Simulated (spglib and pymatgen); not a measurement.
# NdCoGe₂ structure problem

NdCoGe2: orthorhombic, a = 4.2501 Å, b = 16.5554 Å, c = 4.1919 Å, α = 90.00°, β = 90.00°, γ = 90.00°.

Compute d for (2 -1 2) and (3 1 -2) and their interplanar angle.

d(2 -1 2) = 1.486 Å, d(3 1 -2) = 1.171 Å, angle between normals 79.9°; both lie in the zone [021].

Give the spacings of the planes (-1 2 1) and (012) and the angle between them.

d(-1 2 1) = 2.808 Å, d(012) = 2.079 Å, angle between normals 45.0°; both lie in the zone [3 2 -1].

Give the spacings of the planes (113) and (101) and the angle between them.

d(113) = 1.323 Å, d(101) = 2.985 Å, angle between normals 26.8°; both lie in the zone [1 2 -1].

Coordinates from mp-1080572 of the Materials Project (computed, not measured). Worked out with spglib and pymatgen to 0.01 Å.
